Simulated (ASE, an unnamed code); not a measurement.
## Energy and forces of random fcc alloy of Ir and Pd (108 atoms)

What does DFT give for random fcc alloy of Ir and Pd (108 atoms) as built?

Program: the unnamed code. Level of theory: Kohn-Sham DFT, PBE, PAW (set soft_2), plane waves. Results are calculated unless marked as measured.

## 1. Set-up

The cell holds 108 atoms: 94 Pd and 14 Ir. Cell: a = 11.650 Å, b = 11.650 Å, c = 11.650 Å, α = 90.0°, β = 90.0°, γ = 90.0°. It derives from Ir (fcc) and Pd, repeated 3×3×3. Fcc Ir, 3 x 3 x 3 conventional cells, 94 of 108 Ir sites given to Pd at random (x = 0.870), lattice by Vegard's rule (a = 3.883 Å); not relaxed, displaced by a Gaussian of 0.02 Å.

Before any run, some limits are plain. The host structure and its lattice constant were typed by rule, without a check against the phase diagram. Spin–orbit coupling is left out, which matters for the levels of the heavy elements.

## 2. Plane-wave single point

The electrons are solved once, with the atoms held.

input.yaml

```yaml
crystal:
  lattice:
    - [11.6502, 0.0, 0.0]
    - [0.0, 11.6502, 0.0]
    - [0.0, 0.0, 11.6502]
  atoms:
    - { symbol: Pd, position: [0.9967, 0.99858, 0.99678] }
    - { symbol: Pd, position: [0.99762, 0.16719, 0.16537] }
    - { symbol: Pd, position: [0.16479, 0.00037, 0.16679] }
    - { symbol: Pd, position: [0.167, 0.16433, 0.99962] }
    - { symbol: Pd, position: [0.99986, 0.00215, 0.3315] }
    - { symbol: Pd, position: [0.00063, 0.16533, 0.5007] }
    - { symbol: Pd, position: [0.16912, 0.99853, 0.50043] }
    - { symbol: Pd, position: [0.16634, 0.16511, 0.33174] }
    - { symbol: Pd, position: [0.0005, 0.00099, 0.66516] }
    - { symbol: Pd, position: [0.00316, 0.16439, 0.83398] }
    - { symbol: Ir, position: [0.16619, 0.99828, 0.8319] }
    - { symbol: Ir, position: [0.16636, 0.16669, 0.66336] }
    - { symbol: Pd, position: [0.9991, 0.33304, 0.99872] }
    - { symbol: Pd, position: [7.0e-05, 0.49743, 0.1665] }
    - { symbol: Pd, position: [0.16697, 0.33736, 0.16638] }
    - { symbol: Pd, position: [0.1689, 0.4986, 0.99854] }
    - { symbol: Ir, position: [0.00078, 0.33264, 0.33376] }
    - { symbol: Pd, position: [0.00113, 0.49952, 0.49943] }
    - { symbol: Pd, position: [0.16608, 0.33431, 0.49943] }
    - { symbol: Pd, position: [0.16724, 0.50026, 0.33352] }
    - { symbol: Pd, position: [0.99873, 0.3309, 0.66211] }
    - { symbol: Pd, position: [0.99996, 0.49963, 0.83166] }
    - { symbol: Pd, position: [0.16884, 0.33349, 0.83431] }
    - { symbol: Pd, position: [0.16191, 0.49981, 0.66842] }
    - { symbol: Ir, position: [0.99786, 0.6689, 0.00409] }
    - { symbol: Ir, position: [0.99783, 0.82914, 0.16734] }
    - { symbol: Pd, position: [0.16584, 0.66785, 0.16534] }
    - { symbol: Pd, position: [0.1682, 0.83317, 0.0002] }
    - { symbol: Pd, position: [0.00337, 0.66537, 0.3347] }
    - { symbol: Pd, position: [0.00124, 0.83552, 0.49954] }
    - { symbol: Pd, position: [0.16848, 0.66611, 0.4974] }
    - { symbol: Pd, position: [0.1678, 0.83412, 0.33702] }
    - { symbol: Pd, position: [0.00073, 0.66518, 0.66868] }
    - { symbol: Pd, position: [0.00069, 0.83305, 0.83286] }
    - { symbol: Pd, position: [0.16743, 0.66555, 0.83492] }
    - { symbol: Pd, position: [0.16591, 0.83292, 0.66532] }
    - { symbol: Pd, position: [0.33423, 0.00281, 0.99593] }
    - { symbol: Pd, position: [0.33087, 0.16361, 0.16518] }
    - { symbol: Pd, position: [0.50569, 0.00103, 0.16715] }
    - { symbol: Pd, position: [0.50007, 0.16616, 0.00021] }
    - { symbol: Pd, position: [0.33023, 0.99863, 0.33358] }
    - { symbol: Pd, position: [0.32793, 0.16783, 0.50071] }
    - { symbol: Pd, position: [0.49973, 0.0007, 0.50276] }
    - { symbol: Pd, position: [0.50022, 0.16538, 0.33099] }
    - { symbol: Pd, position: [0.33164, 0.99891, 0.66431] }
    - { symbol: Pd, position: [0.33426, 0.16901, 0.83388] }
    - { symbol: Pd, position: [0.49713, 0.99745, 0.83284] }
    - { symbol: Pd, position: [0.49886, 0.16463, 0.66425] }
    - { symbol: Pd, position: [0.33215, 0.33463, 0.00023] }
    - { symbol: Pd, position: [0.33694, 0.49993, 0.16607] }
    - { symbol: Pd, position: [0.50047, 0.33295, 0.16967] }
    - { symbol: Pd, position: [0.49905, 0.50223, 0.00232] }
    - { symbol: Pd, position: [0.33585, 0.33504, 0.33355] }
    - { symbol: Pd, position: [0.33378, 0.49815, 0.49939] }
    - { symbol: Pd, position: [0.49829, 0.33281, 0.50252] }
    - { symbol: Pd, position: [0.50003, 0.50185, 0.33201] }
    - { symbol: Pd, position: [0.33576, 0.33441, 0.66913] }
    - { symbol: Pd, position: [0.33639, 0.49706, 0.83282] }
    - { symbol: Pd, position: [0.4994, 0.33324, 0.83633] }
    - { symbol: Pd, position: [0.4979, 0.49887, 0.66704] }
    - { symbol: Pd, position: [0.33422, 0.6647, 0.00081] }
    - { symbol: Pd, position: [0.33382, 0.83349, 0.16889] }
    - { symbol: Ir, position: [0.49919, 0.66381, 0.1675] }
    - { symbol: Ir, position: [0.49755, 0.83094, 0.99936] }
    - { symbol: Ir, position: [0.33349, 0.66495, 0.33187] }
    - { symbol: Pd, position: [0.32998, 0.8296, 0.50034] }
    - { symbol: Pd, position: [0.50018, 0.66898, 0.49839] }
    - { symbol: Pd, position: [0.49985, 0.83172, 0.33442] }
    - { symbol: Pd, position: [0.33112, 0.66593, 0.6654] }
    - { symbol: Pd, position: [0.33319, 0.83449, 0.83337] }
    - { symbol: Ir, position: [0.50067, 0.66704, 0.82978] }
    - { symbol: Pd, position: [0.49708, 0.83286, 0.6701] }
    - { symbol: Pd, position: [0.66753, 0.99863, 0.99958] }
    - { symbol: Pd, position: [0.66499, 0.16531, 0.16869] }
    - { symbol: Pd, position: [0.83512, 0.99814, 0.16579] }
    - { symbol: Pd, position: [0.83341, 0.16725, 0.00044] }
    - { symbol: Pd, position: [0.66801, 0.99934, 0.33432] }
    - { symbol: Pd, position: [0.6655, 0.16435, 0.50155] }
    [... 24 atom lines left out ...]
    - { symbol: Pd, position: [0.83397, 0.66648, 0.49974] }
    - { symbol: Pd, position: [0.83067, 0.83272, 0.33484] }
    - { symbol: Pd, position: [0.6648, 0.666, 0.66541] }
    - { symbol: Pd, position: [0.66524, 0.83423, 0.832] }
    - { symbol: Pd, position: [0.83385, 0.66838, 0.83339] }
    - { symbol: Pd, position: [0.83237, 0.83548, 0.66784] }
kpoints:
  mp_grid: { grid: [2, 2, 2] }
hamiltonian:
  xc: pbe
scf:
  occupations: { method: fermi_dirac, width: 0.1 }
output:
  forces: true
  stress: true
  populations: true
  dos:
    method: { smearing: { sigma: 0.15 } }
    de: 0.1
    projected: { site_lists: { Ir: [Ir], Pd: [Pd] } }
  eigenvalues: true
  write_density: true
  write_potential: true
  volumetric_format: npy
```

Run with:

```console
$ dft run input.yaml --threads 8 --pin off --max-ram 15872MiB --backend cpu --events-out ev --progress --plain --runs-dir out
```

Numbers of over 12 decimals in the logs are rounded to 6 here.

What it wrote:

```text
Engine: dft, aarch64-unknown-linux-gnu
Pseudopotentials: kind: paw
Pseudopotential: Pd, paw, valence charge 18, recommended cutoff 420 eV (normal), Pd.paw
Pseudopotential: Ir, paw, valence charge 17, recommended cutoff 420 eV (normal), Ir.paw
Functional definition: PBE
  parameter kappa = 0.804
  parameter beta = 0.066725
  exchange = pbe_x(kappa = kappa, mu = beta*pi^2/3)
  correlation = pbe_c(beta = beta)
Crystal: 108 atoms, lattice volume = 1581.249 Å³
Basis set: ecut = 420 eV, 31031 PW (Γ), exchange–correlation on 160×160×160 points (8 copies of the dense FFT grid, shifted against one another)
Bands: 1158, of which v1, the nominal top of the filled ones, is band 965 counted from 1 (964 counted from 0)
Symmetry: 1 space group operations
Space group: P1 (ITA 1), of the structure as read, at distance tolerance 1.2e-4 Å
k-points: 8
Non-local potential: Pd, projectors of the file, l = 0: 2, l = 1: 2, l = 2: 2, l = 3: 1
Non-local potential: Ir, projectors of the file, l = 0: 3, l = 1: 2, l = 2: 2, l = 3: 1
PAW form: soft (Blöchl's): semilocal exchange-correlation on the pseudo side does not see the compensation charge
PAW one-centre angular grid: Pd, 590 points (default); XC on 64 Gauss nodes
PAW one-centre angular grid: Ir, 590 points (default); XC on 64 Gauss nodes
Initial density: superposition of atomic densities (neutral atoms: chi_scale 0, normalization atom), corrected by the library's trained network
Initial wavefunctions: pseudopotential atomic-orbital guess
Functional: x = pbe(κ = 0.804, μ = 0.219515), c = pbe(β = 0.066725)
SCF iter   1: F=—  HF=-822538.971167 eV  |F-HF|=—  |Δ(HF+E_count)|=         —  Δρ=5.42e-3  dr2=1.09e0  ethr=1.77e-3  ⟨swp⟩=5.0  Hψ=31525  notcnv=0  defer=741
preconditioner: auto → Kerker (q_TF=auto, 2.820 Å⁻¹)  [metal: Δε(μ)=0.006 eV  Ē_g=8.321 eV  σ=0.100 eV  W_gap=0.02  n_scr=618 (ndim 8)  ℏωp=30.5 eV  f_vac=0.000  D(μ)=176.44/eV (n_scr^D=2468)]
SCF iter   2: F=—  HF=-822538.968809 eV  |F-HF|=—  |Δ(HF+E_count)|=   2.36e-3  Δρ=2.62e-3  dr2=2.83e-1  ethr=5.64e-5  ⟨swp⟩=1.0  Hψ=10656  notcnv=0  defer=770
SCF iter   3: F=—  HF=-822538.972062 eV  |F-HF|=—  |Δ(HF+E_count)|=   3.25e-3  Δρ=4.24e-4  dr2=1.97e-2  ethr=1.47e-5  ⟨swp⟩=1.0  Hψ=8333  notcnv=0  defer=770
SCF iter   4: F=—  HF=-822538.971464 eV  |F-HF|=—  |Δ(HF+E_count)|=   5.98e-4  Δρ=1.26e-4  dr2=1.32e-3  ethr=1.02e-6  ⟨swp⟩=1.0  Hψ=8333  notcnv=0  defer=770
SCF iter   5: F=—  HF=-822538.971366 eV  |F-HF|=—  |Δ(HF+E_count)|=   9.81e-5  Δρ=4.16e-5  dr2=1.61e-4  ethr=6.85e-8  ⟨swp⟩=1.0  Hψ=8333  notcnv=0  defer=770
SCF iter   6: F=—  HF=-822538.971362 eV  |F-HF|=—  |Δ(HF+E_count)|=   3.70e-6  Δρ=1.41e-5  dr2=6.06e-6  ethr=8.34e-9  ⟨swp⟩=1.0  Hψ=8333  notcnv=0  defer=770
SCF iter   7: F=—  HF=-822538.968982 eV  |F-HF|=—  |Δ(HF+E_count)|=   2.38e-3  Δρ=4.99e-6  dr2=1.46e-6  ethr=3.14e-10  ⟨swp⟩=2.0  Hψ=14854  notcnv=0  defer=770
SCF iter   8: F=-822538.968982 eV  HF=-822538.968982 eV  |F-HF|=5.09e-8  |Δ(HF+E_count)|=   6.60e-8  Δρ=1.18e-6  dr2=6.52e-8  ethr=5.18e-12  ⟨swp⟩=10.2  Hψ=56859  notcnv=0
SCF 1 converged in 8 iterations: F = -822538.968982 eV  dr2 = 6.52e-8
[...]
SCF converged after 8 iterations
Free energy (F): -822538.968982 eV
Harris-Foulkes:  -822538.968982 eV  (|F-HF|=5.09e-8)
Internal energy: -822533.231852 eV  (E = F + TS)
E sigma→0 (E₀):  -822536.100417 eV
Entropy (-TS):   -5.737130 eV (-53.122 meV/atom)
Fermi energy:    20.686226 eV
--- Per-component energies (eV) ---
  E_band       = -13880.661615
  E_kinetic    = 57028.545860
  E_local      = -179205.683868  (includes V_loc(G=0)·N_el)
  E_nonlocal   = 21420.812784
  E_hartree    = 72598.635531
  E_xc         = -19628.844603
  E_vxc        = -24125.075628  (∫ρ·V_xc dr)
  E_paw        = -481639.515419  (= ΣΔE_a)
  E_vpaw       = -34196.538743  (= ΣTr[D̂ρ^β])
  E_aug_tail   = 0.021556  (compensation charges beyond the density's cutoff)
  E_ewald      = -293107.203693
  E_smearing   = -5.737130  (= −TS)
  E_closure    = 0.000000  (closes the sum)
  Σ components = -822538.968982   (vs F -822538.968982, Δ=0.00e0)
--- Forces (eV/Å), atoms counted from 1 ---
  atom   1  Pd     0.42022407    -0.23227399     0.31177388
  atom   2  Pd     0.13831814     0.42445009     0.14042206
  atom   3  Pd    -0.18913257    -0.44047492    -0.15170199
  atom   4  Pd    -0.11715723     0.00884486    -0.08707731
  atom   5  Pd    -0.07774210    -0.57764442     0.05773508
  atom   6  Pd     0.12026724     0.13490823    -0.28919733
  atom   7  Pd    -0.39295614     0.33445940     0.01374615
  atom   8  Pd    -0.17364248     0.56349236    -0.01296604
[...]
atom  13  Pd    -0.01778277     0.02541170     0.20504224
  atom  14  Pd    -0.24650065     0.08955433     0.03788476
[...]
atom 107  Pd     0.13154836    -0.11073292     0.16282708
  atom 108  Pd     0.10567087    -0.41481958    -0.41784173
  max |Σ_I F_I| component: 4.14e-5 eV/Å
--- Stress (GPa, compression-positive) ---
        7.446491       0.038562      -0.019994
        0.038562       7.432704       0.026106
       -0.019994       0.026106       7.349993
  P = ⅓ Tr σ = 7.4097 GPa (74.097 kbar)
--- Band table (eV; the first three rows and the last of 8) ---
  k-point 0: bands = ["-71.6139", "-71.5975", "-71.5641", "-71.5596", [... 1142 levels ...], "31.6420", "31.6507", "31.6561", "31.6695", "31.6943", "31.7040", "31.7105", "31.7298", "31.7507", "31.9561", "32.0110", "32.0521"]
[...]
--- Löwdin populations: 108 sites ---
  site symbol       q [e]
     0     Pd     17.2918
     1     Pd     17.3238
     2     Pd     17.3499
[...]
107     Pd     17.3726
  spilling = 0.028938 (of n_electrons = 1930.000000)
```

The job ended after 11 min (8 threads of Arm Neoverse V1, shared host; peak memory 12 GiB).

Reading the cycles: dr2 is the Hartree energy of the density residual (eV), the measure of convergence; HF is the Harris–Foulkes estimate of the energy, which meets the free energy F at convergence.

The program notes that it cut back its work space to fit the memory limit.

The run gave:

```
free energy                             : -822538.9690 eV
free energy per atom                    : -7616.1016 eV/atom
SCF cycles                              : 8
pressure                                : 7.41 GPa
r.m.s. force component                  : 0.3103 eV/Å
longest force                           : 0.9695 eV/Å
Fermi energy                            : 20.69 eV
levels partly filled by over 2 per cent : 529
spilling of the projection              : 0.02894
```

Length of the force by element:

```
element  coordination  atoms  mean length of the force (eV/Å)  spread  least   most
     Ir           all     14                            0.588   0.230  0.198  0.966
     Pd           all     94                            0.486   0.190  0.102  0.970
```

Density of states as counts of states in windows of 1 eV (from the Fermi level), total and the larger projections:

```
from (eV)  to (eV)  total   Pd d  Ir d
      -14       -9    0.0    0.0   0.0
       -9       -8    0.1    0.0   0.0
       -8       -7    5.8    0.2   0.1
       -7       -6   14.3    2.9   0.8
       -6       -5  104.6   69.7  19.2
       -5       -4  179.0  153.5  17.6
       -4       -3  184.6  159.2  16.9
       -3       -2  216.8  187.4  18.8
       -2       -1  178.9  152.7  16.0
       -1        0  184.1  151.6  22.1
        0        1   83.2   46.3  21.2
        1        2   20.2    3.9   2.2
        2        3   32.4    4.0   1.7
        3        4   22.7    1.6   0.7
        4        5   22.5    1.1   0.6
```

The stored curve holds about 1068 of the 1930 electrons; the rest, give or take the few that broadening carries across the Fermi level, lie in deeper levels below its range.

The levels nearest the highest filled one (over half full), pooled over k-points and spins:

```
level less the highest filled one (eV)  occupation
                               -0.0083        1.06
                               -0.0077        1.06
                               -0.0042        1.04
                               -0.0019        1.03
                               -0.0011        1.03
                                     0        1.02
                                0.0041       0.999
                                0.0043       0.998
                                0.0063       0.988
                                0.0074       0.983
                                0.0091       0.975
                                0.0101        0.97
```

Electrostatic potential energy in the ac plane at fractional y = 0.000, with atoms of Pd and Ir within 0.2 Å of it. With pseudopotentials it is smooth inside the atoms' cores, unlike the true potential.

Values in eV, 13 rows by 16 columns, each cell a mean:
```
-19  15  20  20   1 -26   3  21  21  14 -19  -8  19  21  18 -13
 21   9 -29 -16  18  21  18 -14 -19  15  22  21   0 -24   6  21
 22   6 -37 -23  18  23  18 -19 -26  14  22  21  -5 -34   2  22
-10  15  17  18   6 -13  10  20  19  14 -15  -4  19  18  19  -3
-35  10  23  22  -9 -41  -2  22  23   9 -35 -19  19  24  18 -24
 15  17  -2   4  17  13  18   2  -3  17  16  18  11  -4  13  17
 24   9 -39 -26  18  24  18 -27 -37  10  24  22 -11 -44  -3  23
  8  18   9  13  14   5  17  14  11  18   6  10  15   7  17  11
-38  10  24  22 -12 -45  -3  23  24   8 -40 -25  19  24  18 -27
  0  17  13  16  12  -1  15  16  13  17   2   8  18  13  18   5
 23   7 -38 -20  20  24  20 -20 -39   7  23  22  -5 -42  -5  22
 19  15  -9   2  20  19  20   2  -9  15  18  19   9 -12   8  19
-26  14  23  22  -2 -33   0  22  23  11 -31 -17  19  23  17 -20
```
Columns run along a (11.7 Å; values clipped at the 3rd and 97th percentile), rows up along c (11.7 Å). Atoms in or near the plane, at fractional coordinates: Pd at (0.00, 0.00), Pd at (0.16, 0.17), Pd at (0.00, 0.33), Pd at (0.17, 0.50), Pd at (0.00, 0.67), Ir at (0.17, 0.83), Pd at (0.33, 0.00), Pd at (0.51, 0.17), Pd at (0.33, 0.33), Pd at (0.50, 0.50), Pd at (0.33, 0.66), Pd at (0.50, 0.83), Pd at (0.67, 0.00), Pd at (0.84, 0.17) and more.

Valence density in the ac plane at fractional y = 0.000, with atoms of Pd and Ir within 0.2 Å of it. It is the smooth field of the valence electrons, not physical close to the nuclei.

Ten even steps from '0' (0 e/Å³) to '9' (13 e/Å³), each cell a mean:
```
841000000278510000002685100000037
100000000012100000000110000000001
000013210000000233100000002320000
000146630000001698300000016983000
000146520000001586200000015862000
000001100000000011000000001110000
320000000123100000001342000000002
961000000389610000003896100000038
851000000378510000002674100000026
100000000011000000000110000000001
000013310000000243100000002320000
000159940000001699400000016983000
000048730000001476200000015862000
000001100000000011000000000110000
310000000133100000001342000000002
961000000499610000003897100000038
851000000277410000002685100000027
100000000011000000000110000000001
000024310000000133100000001331000
000169830000001599500000015984000
000158620000000377300000014873000
000001100000000011000000000110000
310000000023100000001332000000012
951000000389610000003896100000038
```
Columns run along a (11.7 Å), rows up along c (11.7 Å). Atoms in or near the plane, at fractional coordinates: Pd at (0.00, 0.00), Pd at (0.16, 0.17), Pd at (0.00, 0.33), Pd at (0.17, 0.50), Pd at (0.00, 0.67), Ir at (0.17, 0.83), Pd at (0.33, 0.00), Pd at (0.51, 0.17), Pd at (0.33, 0.33), Pd at (0.50, 0.50), Pd at (0.33, 0.66), Pd at (0.50, 0.83), Pd at (0.67, 0.00), Pd at (0.84, 0.17) and more.

Within 0.4 eV of the Fermi level the largest share is Pd d (80 % of the projected weight).

## 3. Distances and neighbours

These statistics describe the geometry on which the runs were made.

Density 13.3 g/cm³, 14.64 Å³ an atom.

Pair distribution functions g(r), in bins of 0.2 Å:

```
r (Å)  total  Pd-Pd  Pd-Ir  Ir-Ir
 2.60   0.57   0.57   0.47   1.79
 2.80   8.69   8.71   8.66   8.55
 3.00   0.00   0.00   0.00   0.00
 3.20   0.00   0.00   0.00   0.00
 3.40   0.00   0.00   0.00   0.00
 3.60   0.00   0.00   0.00   0.00
 3.80   1.63   1.62   1.76   0.43
 4.00   0.69   0.68   0.71   0.83
 4.20   0.00   0.00   0.00   0.00
 4.40   0.00   0.00   0.00   0.00
 4.60   0.16   0.16   0.17   0.00
 4.80   6.01   6.02   6.08   5.68
 5.00   0.00   0.00   0.00   0.00
 5.20   0.00   0.00   0.00   0.00
 5.40   1.40   1.42   1.34   1.50
 5.60   0.92   0.89   1.07   0.21
 5.80   0.00   0.00   0.00   0.00
 6.00   0.30   0.31   0.27   0.17
 6.20   3.41   3.42   3.33   4.25
 6.40   0.00   0.00   0.00   0.00
 6.60   0.18   0.19   0.17   0.14
 6.80   0.85   0.84   0.86   0.85
 7.00   0.00   0.00   0.00   0.00
 7.20   4.69   4.72   4.60   4.26
 7.40   0.61   0.57   0.72   0.84
 7.60   0.00   0.00   0.00   0.00
 7.80   0.58   0.57   0.62   0.32
```

Neighbours by pair of elements; one cutoff, the widest of the pairs' first minima of g(r), serves all pairs of this metal:

```
pair A-B  cutoff (Å)  bonds  mean length (Å)  spread (Å)  shortest (Å)  B about A  A about B
   Pd-Pd        3.18    492             2.75       0.029          2.67       10.5       10.5
   Pd-Ir        3.18    144             2.75       0.029          2.67       1.53       10.3
   Ir-Ir        3.18     12             2.73       0.031          2.67       1.71       1.71
```

How many atoms have how many bonded neighbours:

```
element  mean  12
     Ir    12  14
     Pd    12  94
```

For some of the pairs, g(r) has its first main peak near 2.75 Å (Pd-Pd), 2.75 Å (Pd-Ir) and 2.73 Å (Ir-Ir). By these cutoffs all Ir atoms have 12 and all Pd atoms have 12 bonded neighbours.

The surroundings of Pd92, which bears the longest force, nearest first, numbered as they follow in the input and with coordinates relative to it.

```
 atom      x      y      z  distance (Å)  bonds     Fx     Fy  Fz (eV/Å)
 Pd92   0.00   0.00   0.00          0.00     12   0.58  -0.57      -0.52
 Ir89  -1.87  -1.93  -0.03          2.69     12  -0.13  -0.18      -0.42
Pd101  -1.90   1.91  -0.04          2.70     12  -0.05   0.05      -0.20
Pd103   0.06   1.91   1.91          2.70     12  -0.05   0.17       0.32
 Pd90  -1.91  -0.01   1.92          2.70     12  -0.15  -0.43       0.13
 Ir86  -1.91  -0.03  -1.94          2.72     12   0.06  -0.28      -0.05
 Pd91   0.05  -1.95   1.91          2.73     12  -0.25  -0.17      -0.39
 Pd99   0.06   1.93  -1.94          2.73     12  -0.09  -0.11      -0.51
 Pd18   2.00  -0.03   1.90          2.76     12  -0.23   0.04      -0.19
 Ir87   0.03  -1.96  -1.96          2.77     12  -0.08   0.25       0.79
 Pd29   2.03   1.90  -0.02          2.78     12  -0.43   0.32      -0.16
 Pd14   1.99  -0.06  -1.98          2.81     12  -0.25   0.09       0.04
 Ir17   2.00  -1.98  -0.03          2.81     12  -0.34   0.13      -0.55
```

The column of bonds counts only the pairs Pd-Pd within 3.18 Å, Pd-Ir within 3.18 Å, Ir-Ir within 3.18 Å; other neighbours, such as metal atoms beside each other in a compound, aren't counted, and periodic images can show an atom twice.

## 4. Summary of results

```
free energy per atom       : -7616.1016 eV/atom
density                    : 13.33 g/cm³
pressure                   : 7.41 GPa
r.m.s. force component     : 0.3103 eV/Å
wall time of the 1 DFT run : 11 min
```

**Reading.** 529 levels are partly filled, by over 2 % (on the run's k-points), as in a metal. Counting bonds as in the table, all Ir atoms have 12 and all Pd atoms have 12 bonded neighbours.

**Limits.** The geometry was built by rule, was displaced at random and isn't relaxed at this level: its force components are 0.31 eV/Å r.m.s. The pressure of 7.4 GPa means that a free cell would grow at this level.

[Logs are printed without paths, hosts, clocks, repeated set-up lines and the standing remarks that a program may print on its own settings, such as how far it seeks lower states.]

[Hosts, paths, dates, database ids (printed as entryN), source tags and the programs' standing remarks are cut or masked in the printed files.]
